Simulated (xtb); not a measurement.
xtb input (GFN1-xTB):

```bash
xtb mol.xyz --gfn 1 --sp --chrg 1 --uhf 0
```
mol.xyz:
```
5

N     -0.00000000    -0.00000000    -1.72022924
C     -0.00000000    -0.00000000    -0.58190494
C      0.00000000     0.00000000     0.78307236
N      0.00000000     0.00000000     1.93863969
H     -0.00000000    -0.00000000    -2.73587765
```

Output:

```
           -------------------------------------------------
          |                Calculation Setup                |
           -------------------------------------------------

           -------------------------------------------------
          |                 G F N 1 - x T B                 |
           -------------------------------------------------

        Reference                      10.1021/acs.jctc.7b00118
      * Hamiltonian:
        H0-scaling (s, p, d)           1.850000    2.250000    2.000000
        zeta-weighting                 0.000000
      * Dispersion:
        s8                             2.400000
        a1                             0.630000
        a2                             5.000000
        s9                             0.000000
      * Repulsion:
        kExp                           1.500000
        rExp                           1.000000
      * Coulomb:
        alpha                          2.000000
        third order                    atomic
        anisotropic                    false
      * Halogen bond correction:
        rad-scale                      1.300000
        damping                        0.440000

          ...................................................
          :                      SETUP                      :
          :.................................................:
          :  # basis functions                  18          :
          :  # atomic orbitals                  18          :
          :  # shells                           10          :
          :  # electrons                        18          :
          :  # halogen bonds                     0          :
          :  max. iterations                   250          :
          :  Hamiltonian                  GFN1-xTB          :
          :  restarted?                      false          :
          :  GBSA solvation                  false          :
          :  PC potential                    false          :
          :  electronic temp.          300.0000000     K    :
          :  accuracy                    1.0000000          :
          :  -> integral cutoff          0.2500000E+02      :
          :  -> integral neglect         0.1000000E-07      :
          :  -> SCF convergence          0.1000000E-05 Eh   :
          :  -> wf. convergence          0.2000000E-04 e    :
          :  Broyden damping             0.4000000          :
          :  net charge                          1          :
          :  unpaired electrons                  0          :
          ...................................................

 iter      E             dE          RMSdq      gap      omega  full diag
   1    -10.7281457 -0.107281E+02  0.916E+00    5.12       0.0  T
   2    -10.7659427 -0.377969E-01  0.518E+00    4.58       1.0  T
   3    -10.7653339  0.608744E-03  0.337E+00    4.59       1.0  T
   4    -10.7832455 -0.179116E-01  0.228E-01    4.68       1.0  T
   5    -10.7834627 -0.217182E-03  0.119E-01    4.60       1.0  T
   6    -10.7835141 -0.513831E-04  0.209E-02    4.61       2.1  T
   7    -10.7835147 -0.621573E-06  0.326E-03    4.62      13.7  T
   8    -10.7835148 -0.399528E-07  0.441E-04    4.61     101.5  T
   9    -10.7835148 -0.143483E-09  0.817E-05    4.61     547.6  T
  10    -10.7835148 -0.257678E-10  0.349E-07    4.61  100000.0  T

   *** convergence criteria satisfied after 10 iterations ***

         #    Occupation            Energy/Eh            Energy/eV
      -------------------------------------------------------------
         1        2.0000           -1.1068079             -30.1178
       ...           ...                  ...                  ...
         3        2.0000           -0.9594316             -26.1075
         4        2.0000           -0.9074189             -24.6921
         5        2.0000           -0.8565667             -23.3084
         6        2.0000           -0.8565667             -23.3084
         7        2.0000           -0.7716130             -20.9967
         8        2.0000           -0.7716130             -20.9967
         9        2.0000           -0.7689304             -20.9237 (HOMO)
        10                         -0.5993413             -16.3089 (LUMO)
        11                         -0.5993413             -16.3089
        12                         -0.4253300             -11.5738
        13                         -0.4253300             -11.5738
        14                         -0.3840610             -10.4508
       ...                                ...                  ...
        18                          1.3295065              36.1777
      -------------------------------------------------------------
                  HL-Gap            0.1695892 Eh            4.6148 eV
             Fermi-level           -0.6841358 Eh          -18.6163 eV

 SCC (total)                   0 d,  0 h,  0 min,  0.005 sec
 SCC setup                      ...        0 min,  0.000 sec (  3.811%)
 Dispersion                     ...        0 min,  0.000 sec (  1.718%)
 classical contributions        ...        0 min,  0.000 sec (  0.815%)
 integral evaluation            ...        0 min,  0.001 sec ( 21.203%)
 iterations                     ...        0 min,  0.002 sec ( 37.843%)
 molecular gradient             ...        0 min,  0.001 sec ( 28.119%)
 printout                       ...        0 min,  0.000 sec (  4.899%)

         :::::::::::::::::::::::::::::::::::::::::::::::::::::
         ::                     SUMMARY                     ::
         :::::::::::::::::::::::::::::::::::::::::::::::::::::
         :: total energy             -10.534383924735 Eh    ::
         :: gradient norm              0.049792022708 Eh/a0 ::
         :: HOMO-LUMO gap              4.614756157583 eV    ::
         ::.................................................::
         :: SCC energy               -10.783514754540 Eh    ::
         :: -> electrostatic           0.159602127547 Eh    ::
         :: repulsion energy           0.250259057010 Eh    ::
         :: dispersion energy         -0.001128227204 Eh    ::
         :: halogen bond corr.         0.000000000000 Eh    ::
         :: add. restraining           0.000000000000 Eh    ::
         :: total charge               1.000000000000 e     ::
         :::::::::::::::::::::::::::::::::::::::::::::::::::::

           -------------------------------------------------
          |                Property Printout                |
           -------------------------------------------------

    * Orbital Energies and Occupations

         #    Occupation            Energy/Eh            Energy/eV
      -------------------------------------------------------------
         1        2.0000           -1.1068079             -30.1178
         2        2.0000           -1.0200173             -27.7561
         3        2.0000           -0.9594316             -26.1075
         4        2.0000           -0.9074189             -24.6921
         5        2.0000           -0.8565667             -23.3084
         6        2.0000           -0.8565667             -23.3084
         7        2.0000           -0.7716130             -20.9967
         8        2.0000           -0.7716130             -20.9967
         9        2.0000           -0.7689304             -20.9237 (HOMO)
        10                         -0.5993413             -16.3089 (LUMO)
        11                         -0.5993413             -16.3089
        12                         -0.4253300             -11.5738
        13                         -0.4253300             -11.5738
        14                         -0.3840610             -10.4508
        15                         -0.1928685              -5.2482
        16                          0.0548085               1.4914
Note: The following floating-point exceptions are signalling: IEEE_DENORMAL
normal termination of xtb
        17                          0.8370501              22.7773
        18                          1.3295065              36.1777
      -------------------------------------------------------------
                  HL-Gap            0.1695892 Eh            4.6148 eV
             Fermi-level           -0.6841358 Eh          -18.6163 eV

  Mulliken/CM5 charges         n(s)   n(p)   n(d)
     1N    -0.04143 -0.34988   1.448  3.594  0.000
     2C     0.38308  0.50690   1.049  2.567  0.000
     3C     0.24920  0.37137   0.996  2.755  0.000
     4N     0.02493 -0.09720   1.672  3.303  0.000
     5H     0.38422  0.56881   0.616  0.000  0.000

Wiberg/Mayer (AO) data.
largest (>0.10) Wiberg bond orders for each atom

 ---------------------------------------------------------------------------
     #   Z sym  total        # sym  WBO       # sym  WBO       # sym  WBO
 ---------------------------------------------------------------------------
     1   7 N    3.649 --     2 C    2.607     5 H    0.814     4 N    0.213
     2   6 C    3.890 --     1 N    2.607     3 C    1.193
     3   6 C    3.968 --     4 N    2.750     2 C    1.193
     4   7 N    3.030 --     3 C    2.750     1 N    0.213
     5   1 H    0.849 --     1 N    0.814
 ---------------------------------------------------------------------------

Topologies differ in total number of bonds
Writing topology from bond orders to xtbtopo.mol

 dipole moment from electron density (au)
     X       Y       Z
   0.0000  -0.0000  -2.4141  total (Debye):    6.136

           -------------------------------------------------
          | TOTAL ENERGY              -10.534383924735 Eh   |
          | GRADIENT NORM               0.049792022708 Eh/α |
          | HOMO-LUMO GAP               4.614756157583 eV   |
           -------------------------------------------------

------------------------------------------------------------------------
------------------------------------------------------------------------
 total:
 SCF:
```

It need not be the lowest isomer of its formula.
